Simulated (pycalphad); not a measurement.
CALPHAD calculation (pycalphad, COST 507 light-alloy database (1999)), 1 atm. These are 1990s assessments: newer ones move some temperatures and phases. Kinetics are ignored, which matters at the lower temperatures.

### Question
How does the equilibrium phase assembly of Mn-13.87Al (wt.%) change on cooling from 2200 K to 550 K?

### Answer
```json
[
 {"T (K)": "1576.3", "phases above": "LIQUID", "phases below": "BCC_A2 + LIQUID"},
 {"T (K)": "1572.6", "phases above": "BCC_A2 + LIQUID", "phases below": "BCC_A2"},
 {"T (K)": "1287.5", "phases above": "BCC_A2", "phases below": "BCC_A2 + CUB_A13"},
 {"T (K)": "1284.1", "phases above": "BCC_A2 + CUB_A13", "phases below": "CUB_A13"}
]
```
Changes were sought between steps of 75 K, so a narrower field can be missed.

BCC_A2 is bcc; CUB_A13 is β-Mn.
